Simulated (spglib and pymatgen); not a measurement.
Simulated powder pattern, Co Kα, λ = 1.79026 Å (kinematic, ideal powder, no thermal factors, no anomalous dispersion; the 14 strongest lines at most, above 1 %, up to 2θ = 90°):

```csv
2θ (°),I/Imax (%)
26.72,5.0
29.44,5.4
37.22,100
37.77,63
44.13,4.5
48.60,28
52.80,17
54.49,43
63.81,4.4
66.73,15
67.84,36
79.31,18
80.69,13
88.73,4.3
```

Problem. To which candidate does the pattern belong?
A) Sr4Ti3O10, I4/mmm (No. 139), a = b = 3.9107 Å, c = 28.1832 Å, α = β = γ = 90.00°
B) CaTiO3, Cmcm (No. 63), a = 7.6126 Å, b = 7.6928 Å, c = 7.6851 Å, α = β = γ = 90.00°
C) Sr(AsO3)2, P6₃/mcm (No. 193), a = b = 4.8743 Å, c = 10.9027 Å, α = β = 90.00°, γ = 120.00°
D) La4Ti3O12, R-3, hexagonal axes (No. 148), a = b = 5.6022 Å, c = 26.3702 Å, α = β = 90.00°, γ = 120.00°

Solution. A, Sr4Ti3O10, I4/mmm (No. 139), a = b = 3.9107 Å, c = 28.1832 Å, α = β = γ = 90.00°

Other candidates: La4Ti3O12, DFT-relaxed, Materials Project mp-3249; Sr(AsO3)2, DFT-relaxed, Materials Project mp-983061; CaTiO3, DFT-relaxed, Materials Project mp-1205364.

Structure: Materials Project mp-31213, relaxed with DFT. Analysis: spglib and pymatgen, 0.01 Å.
